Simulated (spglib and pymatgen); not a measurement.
# La$_{2}$MgIrO$_{6}$ structure problem

```yaml
crystal:
  lattice:
    - [5.59841, 0.00000, 0.00000]
    - [0.00000, 5.71754, 0.00000]
    - [-5.58814, 0.00000, 7.96373]
  atoms:
    - { symbol: La, position: [0.73826, 0.54856, 0.24922] }
    - { symbol: La, position: [0.26174, 0.45144, 0.75078] }
    - { symbol: La, position: [0.26174, 0.04856, 0.25078] }
    - { symbol: La, position: [0.73826, 0.95144, 0.74922] }
    - { symbol: Mg, position: [0.50000, 0.50000, 0.50000] }
    - { symbol: Mg, position: [0.50000, 0.00000, 0.00000] }
    - { symbol: Ir, position: [0.00000, 0.50000, 0.00000] }
    - { symbol: Ir, position: [0.00000, 0.00000, 0.50000] }
    - { symbol: O, position: [0.83910, 0.52292, 0.75190] }
    - { symbol: O, position: [0.16090, 0.47708, 0.24810] }
    - { symbol: O, position: [0.16090, 0.02292, 0.74810] }
    - { symbol: O, position: [0.83910, 0.97708, 0.25190] }
    - { symbol: O, position: [0.66121, 0.79426, 0.45298] }
    - { symbol: O, position: [0.33879, 0.20574, 0.54702] }
    - { symbol: O, position: [0.33879, 0.29426, 0.04702] }
    - { symbol: O, position: [0.66121, 0.70574, 0.95298] }
    - { symbol: O, position: [0.75071, 0.21100, 0.95282] }
    - { symbol: O, position: [0.24929, 0.78900, 0.04718] }
    - { symbol: O, position: [0.24929, 0.71100, 0.54718] }
    - { symbol: O, position: [0.75071, 0.28900, 0.45282] }
```

### Question
Give the reciprocal lattice vectors (with 2π) and the volume of the Brillouin zone.

### Answer
rows in 1/Å:
```
1.1223  0.0000  0.7875
0.0000  1.0989  0.0000
0.0000  0.0000  0.7890
```

Zone volume 0.9731 Å⁻³.

### Question
How many irreducible k-points remain of a Γ-centred 5×4×3 mesh, with time reversal?

### Answer
24 of 60.

Structure: Materials Project mp-6732, relaxed with DFT. (spglib and pymatgen; tolerance 0.01 Å.)
